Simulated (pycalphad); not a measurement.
Source of the numbers: pycalphad with the COST 507 light-alloy database (1999); pressure 1 atm. The database dates from 1999; later assessments differ in places, in temperatures and in the compounds included. Phase fractions are per mole of atoms.

Give the equilibrium state of Mg-3.44Cu-0.25Zn (at.%) at 825 K.

hcp, fraction 0.660, with 0.04 Cu, 0.04 Zn at.%; liquid, fraction 0.340, with 10.0 Cu, 0.65 Zn at.%.

Give the equilibrium state of Mg-3.44Cu-0.25Zn (at.%) at 450 K.

hcp, fraction 0.897, with <0.01 Cu, 0.09 Zn at.%; CUMG2, fraction 0.099, with 33.3 Cu, no Zn at.%; LAVES_C15, fraction 0.005, with 31.5 Cu, 35.2 Zn at.%.

Database names, with the compositions (at.%) that they take in these runs: CUMG2: Mg 67 Cu 33; LAVES_C15: Zn 34-36 Mg 33 Cu 30-33. An entry "none" or "no" means that the model of the phase leaves that element out.
